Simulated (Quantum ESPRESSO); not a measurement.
## K$_{3}$ScBr$_{6}$ (changed cell): field gradients at the nuclei

```xyz
10
Lattice="0.0000 5.6414 5.8124 5.6414 0.0000 5.8124 5.6414 5.6414 0.0000" Properties=species:S:1:pos:R:3 pbc="T T T"
K      8.4622     8.4622     8.7186
K      2.8207     2.8207     2.9062
K      5.6414     5.6414     5.8124
Sc     0.0000     0.0000     0.0000
Br     2.6185     5.6414     5.8124
Br     8.6644     5.6414     5.8124
Br     5.6414     2.6185     5.8124
Br     5.6414     8.6644     5.8124
Br     5.6414     5.6414     2.6705
Br     5.6414     5.6414     8.9543
```
The cell was made here from a computed Materials Project entry: strained by +2 % along the cube axis and by -1 % across it, atoms relaxed (PBE without dispersion, pw.x of a modified build of Quantum ESPRESSO, symmetry kept). The parent is K3ScBr6 in Fm-3m; whether this form has been observed was not checked. Stability against distortions was not tested. The run has no spin polarisation.

Convention: |Vzz| is the largest principal value, η_Q = (Vxx − Vyy)/Vzz, |C_Q| = |eQVzz/h|. Cores are frozen. Against all-electron runs on small test molecules, this scheme's |Vzz| missed by +10 % on K, −11 % on Sc, −5 % on Br.

Quadrupole moments taken as inputs (sizes, barn, from the tables of PySCF and pymatgen): ³⁹K 0.0585, ⁴⁵Sc 0.22, ⁷⁹Br 0.313.

Task: What do the calculations give at each independent site (field gradients by PBE PAW (JTH datasets; density from pw.x of Quantum ESPRESSO, gradients reconstructed from it by a script), 20 Ha, k-mesh 4×4×4 through Γ)?

Result: 
| site | site symmetry | Vzz (a.u.) | η_Q | ∣C_Q∣ (MHz) |
|---|---|---|---|---|
| K1 (atoms 1, 2) | -4m2 | under 0.02 | – | under 0.27 (³⁹K) |
| K2 (atom 3) | 4/mmm | 0.072 | 0.00 | 0.99 (³⁹K) |
| Sc (atom 4) | 4/mmm | 0.104 | 0.00 | 5.37 (⁴⁵Sc) |
| Br1 (atoms 5, 6, 7, 8) | m2m | 0.989 | 0.13 | 72.7 (⁷⁹Br) |
| Br2 (atoms 9, 10) | 4mm | 1.100 | 0.00 | 80.9 (⁷⁹Br) |
